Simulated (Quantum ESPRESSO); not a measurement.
K2LiAsF6, space group Fm-3m (No. 225):

```
CELL_PARAMETERS angstrom
      0.00000     4.17240     4.17240
      4.17240     0.00000     4.17240
      4.17240     4.17240     0.00000
ATOMIC_POSITIONS crystal
  K  0.75000 0.75000 0.75000
  K  0.25000 0.25000 0.25000
  Li 0.50000 0.50000 0.50000
  As 0.00000 0.00000 0.00000
  F  0.75166 0.24834 0.24834
  F  0.24834 0.75166 0.75166
  F  0.24834 0.75166 0.24834
  F  0.75166 0.24834 0.75166
  F  0.24834 0.24834 0.75166
  F  0.75166 0.75166 0.24834
```
The cell comes from the Materials Project (a computed structure). It is K2LiAsF6 in Fm-3m; whether this form has been observed was not checked. Stability against distortions was not tested.

```csv
site,Wyckoff letter,site symmetry
K,c,-43m
Li,b,m-3m
As,a,m-3m
F,e,4mm
```

Cores are frozen. Against all-electron runs on small test molecules, this scheme's |Vzz| missed by −6 to +4 % (−29 % in KF) on F.

Task: Where does symmetry force the field gradient to vanish or to be axial, and what does the PAW reconstruction of the field gradient on a scalar-relativistic PBE ground state (a modified build of Quantum ESPRESSO, JTH datasets) give?

Result: 
| site | by symmetry | Vzz (a.u.) | η_Q |
|---|---|---|---|
| K | vanishes (cubic site) | 0 | – |
| Li | vanishes (cubic site) | 0 | – |
| As | vanishes (cubic site) | 0 | – |
| F | axial, η = 0 (an axis of order 3 or more) | 0.831 | 0.00 |
